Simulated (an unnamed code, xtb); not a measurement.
One start, two levels: TiCl2(CH3)2, start shape: tetrahedral.

```xyz
11

Ti     0.1138     0.8230    -0.1289
Cl     0.9351     2.5640     1.7037
Cl    -0.2922     2.0862    -2.4318
C     -1.9294    -0.1932     0.5949
H     -2.5305    -0.4607    -0.2741
H     -1.7052    -1.0907     1.1713
H     -2.4843     0.5087     1.2177
C      1.7829    -0.8667    -0.4290
H      1.7460    -1.2366    -1.4537
H      2.7681    -0.4442    -0.2310
H      1.5958    -1.6896     0.2609
```
Charge 0, spin multiplicity 1.

With GFN2-xTB (xtb) the first stationary point (minimum) lies 48.7 kcal/mol below the start; the intended bonds are there, in a shape that is tetrahedral; point group C2v.

### Question
What does PBE0/def2-TZVP, restricted in the unnamed code give from the same start?

### Answer
The same connectivity: the first stationary point (minimum) lies 77.5 kcal/mol below the start; the intended bonds are there, in a shape that is tetrahedral; point group C2v.
Bonds (Å): Ti1–Cl2 2.195, Ti1–Cl3 2.195, Ti1–C4 2.037, Ti1–C8 2.037, C4–H5 1.095, C4–H6 1.095, C4–H7 1.095, C8–H9 1.095, C8–H10 1.095, C8–H11 1.095; angles (°): Cl2–Ti1–Cl3 118.4, Cl2–Ti1–C4 108.3, Cl2–Ti1–C8 108.3, Cl3–Ti1–C4 108.3, Cl3–Ti1–C8 108.3, C4–Ti1–C8 104.2, Ti1–C4–H5 109.3, Ti1–C4–H6 109.3, Ti1–C4–H7 109.1, H5–C4–H6 110.0, H5–C4–H7 109.5, H6–C4–H7 109.5, Ti1–C8–H9 109.3, Ti1–C8–H10 109.1 (the first ones only).  Bonds are judged by distance (1.2 times the sum of covalent radii, 1.32 for bridging hydrogen, 1.5 where pieces are held stiffly; atoms across a flat four-ring of two O, N, S or halogen bridges, and doubly bridged s-block atoms, are not joined).
